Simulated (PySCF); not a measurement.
Gas-phase reaction: ZnBr2 + 4 H → ZnH2 + 2 HBr

Energies from PySCF, thermal terms from the rigid-rotor harmonic-oscillator model, ideal gas at 1 bar. † marks an energy on the PBE0/def2-TZVP geometry and frequencies. MP2 and CCSD(T) freeze the core. Open shells (unrestricted): H (multiplicity 2); the rest are closed-shell singlets. B3LYP is the form with VWN-RPA correlation. Br, Zn: all electrons, no relativistic terms. ZnH2: computed as isolated molecules; such fragments, hydroxides, amides, oligomers or adducts are transient or little studied in the gas. MP2 isn't extrapolated to the basis-set limit. CCSD(T) isn't extrapolated to the basis-set limit.

| level | ΔH°(298 K), kJ |
|---|---|
| B3LYP/def2-TZVP† | -627 |
| CCSD(T)/def2-SVP† | -564 |
| CCSD(T)/def2-TZVPP† | -615 |
| HF/def2-TZVP† | ? |
| M06-2X/def2-TZVP† | ? |
| MP2/def2-TZVPP† | -562 |
| r2SCAN/def2-TZVP† | ? |
| LDA/def2-TZVP† | -668 |
| ωB97M-V/def2-TZVP† | ? |
| ωB97X-V/def2-TZVP† | -596 |

### Question
Fill in the missing entries.

### Answer

- HF/def2-TZVP†, ΔH°(298 K), kJ: -371
- M06-2X/def2-TZVP†, ΔH°(298 K), kJ: -555
- r2SCAN/def2-TZVP†, ΔH°(298 K), kJ: -589
- ωB97M-V/def2-TZVP†, ΔH°(298 K), kJ: -605
